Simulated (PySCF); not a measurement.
Al₂H₈N₂O₄, neutral, multiplicity 1. Atoms are numbered in the order given.

```xyz
16

Al     0.0000     0.0000     1.3946
Al     0.0000     0.0000    -1.3946
N     -1.3431     0.1629     0.0000
H     -2.0581    -0.5637     0.0000
H     -1.8220     1.0647     0.0000
O      0.0169     1.5152     2.2084
H      0.5612     1.6946     2.9755
O     -0.0169    -1.5152     2.2084
H     -0.5612    -1.6946     2.9755
N      1.3431    -0.1629     0.0000
H      1.8220    -1.0647     0.0000
H      2.0581     0.5637     0.0000
O      0.0169     1.5152    -2.2084
H      0.5612     1.6946    -2.9755
O     -0.0169    -1.5152    -2.2084
H     -0.5612    -1.6946    -2.9755
```

The structure is a stationary point at PBE0-D3(BJ)/def2-SVP. The isomer is the one that the SMILES or the coordinates give; other isomers of the formula were not compared. The values are those of a single conformer.

All values below come from PySCF with PBE0-D3(BJ)/def2-SVP.

Frequencies are harmonic and unscaled.

Question: Estimate the vibrational spectrum. (The exact figures need the calculation; the answer reports its results.)

Answer: 
```json
[
 {"mode": "1", "ν (cm⁻¹)": "59", "IR (km/mol)": "0.2", "moving atoms (share of kinetic energy)": "O 71 %, N 16 %, H 13 %"},
 {"mode": "2", "ν (cm⁻¹)": "101", "IR (km/mol)": "0.2", "moving atoms (share of kinetic energy)": "O 93 %"},
 {"mode": "3", "ν (cm⁻¹)": "136", "IR (km/mol)": "0.0", "moving atoms (share of kinetic energy)": "O 60 %, Al 32 %"},
 {"mode": "4", "ν (cm⁻¹)": "168", "IR (km/mol)": "0.0", "moving atoms (share of kinetic energy)": "O 77 %, H 15 %"},
 {"mode": "5", "ν (cm⁻¹)": "194", "IR (km/mol)": "0.0", "moving atoms (share of kinetic energy)": "N 37 %, H 34 %, O 29 %"},
 {"mode": "6", "ν (cm⁻¹)": "208", "IR (km/mol)": "0.0", "moving atoms (share of kinetic energy)": "H 77 %, O 19 %"},
 {"mode": "7", "ν (cm⁻¹)": "221", "IR (km/mol)": "7.7", "moving atoms (share of kinetic energy)": "O 39 %, H 24 %, N 21 %, Al 16 %"},
 {"mode": "8", "ν (cm⁻¹)": "223", "IR (km/mol)": "14.2", "moving atoms (share of kinetic energy)": "O 47 %, H 30 %, Al 14 %, N 10 %"},
 {"mode": "9", "ν (cm⁻¹)": "224", "IR (km/mol)": "39.0", "moving atoms (share of kinetic energy)": "H 44 %, O 24 %, N 20 %, Al 12 %"},
 {"mode": "10", "ν (cm⁻¹)": "234", "IR (km/mol)": "290.4", "moving atoms (share of kinetic energy)": "H 84 %, O 10 %"},
 {"mode": "11", "ν (cm⁻¹)": "256", "IR (km/mol)": "0.0", "moving atoms (share of kinetic energy)": "Al 44 %, H 31 %, O 17 %, N 9 %"},
 {"mode": "12", "ν (cm⁻¹)": "277", "IR (km/mol)": "311.0", "moving atoms (share of kinetic energy)": "H 84 %, O 14 %"},
 {"mode": "13", "ν (cm⁻¹)": "288", "IR (km/mol)": "0.0", "moving atoms (share of kinetic energy)": "H 87 %, O 12 %"},
 {"mode": "14", "ν (cm⁻¹)": "372", "IR (km/mol)": "0.0", "moving atoms (share of kinetic energy)": "Al 49 %, O 25 %, H 17 %, N 9 %"},
 {"mode": "15", "ν (cm⁻¹)": "497", "IR (km/mol)": "0.0", "moving atoms (share of kinetic energy)": "N 55 %, Al 27 %, H 17 %"},
 {"mode": "16", "ν (cm⁻¹)": "529", "IR (km/mol)": "33.3", "moving atoms (share of kinetic energy)": "N 43 %, H 34 %, Al 16 %"},
 {"mode": "17", "ν (cm⁻¹)": "542", "IR (km/mol)": "0.0", "moving atoms (share of kinetic energy)": "H 68 %, N 31 %"},
 {"mode": "18", "ν (cm⁻¹)": "549", "IR (km/mol)": "397.1", "moving atoms (share of kinetic energy)": "H 70 %, N 15 %, O 10 %"},
 {"mode": "19", "ν (cm⁻¹)": "569", "IR (km/mol)": "0.0", "moving atoms (share of kinetic energy)": "H 81 %, O 12 %"},
 {"mode": "20", "ν (cm⁻¹)": "576", "IR (km/mol)": "19.3", "moving atoms (share of kinetic energy)": "H 60 %, O 39 %"},
 {"mode": "21", "ν (cm⁻¹)": "583", "IR (km/mol)": "0.0", "moving atoms (share of kinetic energy)": "H 63 %, O 36 %"},
 {"mode": "22", "ν (cm⁻¹)": "610", "IR (km/mol)": "0.0", "moving atoms (share of kinetic energy)": "N 75 %, H 17 %"},
 {"mode": "23", "ν (cm⁻¹)": "657", "IR (km/mol)": "189.3", "moving atoms (share of kinetic energy)": "N 34 %, Al 29 %, H 29 %, O 8 %"},
 {"mode": "24", "ν (cm⁻¹)": "666", "IR (km/mol)": "289.2", "moving atoms (share of kinetic energy)": "H 47 %, N 30 %, Al 14 %, O 9 %"},
 {"mode": "25", "ν (cm⁻¹)": "756", "IR (km/mol)": "24.8", "moving atoms (share of kinetic energy)": "H 60 %, O 27 %, Al 12 %"},
 {"mode": "26", "ν (cm⁻¹)": "764", "IR (km/mol)": "11.0", "moving atoms (share of kinetic energy)": "H 68 %, O 22 %, Al 9 %"},
 {"mode": "27", "ν (cm⁻¹)": "784", "IR (km/mol)": "0.0", "moving atoms (share of kinetic energy)": "H 81 %, O 16 %"},
 {"mode": "28", "ν (cm⁻¹)": "814", "IR (km/mol)": "0.0", "moving atoms (share of kinetic energy)": "O 45 %, Al 42 %, H 12 %"},
 {"mode": "29", "ν (cm⁻¹)": "821", "IR (km/mol)": "0.0", "moving atoms (share of kinetic energy)": "H 75 %, N 23 %"},
 {"mode": "30", "ν (cm⁻¹)": "861", "IR (km/mol)": "686.1", "moving atoms (share of kinetic energy)": "H 58 %, N 26 %, Al 12 %"},
 {"mode": "31", "ν (cm⁻¹)": "921", "IR (km/mol)": "325.3", "moving atoms (share of kinetic energy)": "Al 52 %, O 39 %"},
 {"mode": "32", "ν (cm⁻¹)": "921", "IR (km/mol)": "0.0", "moving atoms (share of kinetic energy)": "Al 48 %, O 33 %, H 19 %"},
 {"mode": "33", "ν (cm⁻¹)": "1531", "IR (km/mol)": "110.3", "moving atoms (share of kinetic energy)": "H 91 %, N 9 %"},
 {"mode": "34", "ν (cm⁻¹)": "1542", "IR (km/mol)": "0.0", "moving atoms (share of kinetic energy)": "H 92 %"},
 {"mode": "35", "ν (cm⁻¹)": "3545", "IR (km/mol)": "72.4", "moving atoms (share of kinetic energy)": "H 95 %"},
 {"mode": "36", "ν (cm⁻¹)": "3546", "IR (km/mol)": "0.0", "moving atoms (share of kinetic energy)": "H 95 %"},
 {"mode": "37", "ν (cm⁻¹)": "3630", "IR (km/mol)": "90.6", "moving atoms (share of kinetic energy)": "H 92 %, N 8 %"},
 {"mode": "38", "ν (cm⁻¹)": "3631", "IR (km/mol)": "0.0", "moving atoms (share of kinetic energy)": "H 92 %, N 8 %"},
 {"mode": "39", "ν (cm⁻¹)": "3991", "IR (km/mol)": "0.0", "moving atoms (share of kinetic energy)": "H 94 %"},
 {"mode": "40", "ν (cm⁻¹)": "3991", "IR (km/mol)": "110.6", "moving atoms (share of kinetic energy)": "H 94 %"},
 {"mode": "41", "ν (cm⁻¹)": "3992", "IR (km/mol)": "184.0", "moving atoms (share of kinetic energy)": "H 94 %"},
 {"mode": "42", "ν (cm⁻¹)": "3993", "IR (km/mol)": "0.0", "moving atoms (share of kinetic energy)": "H 94 %"}
]
```
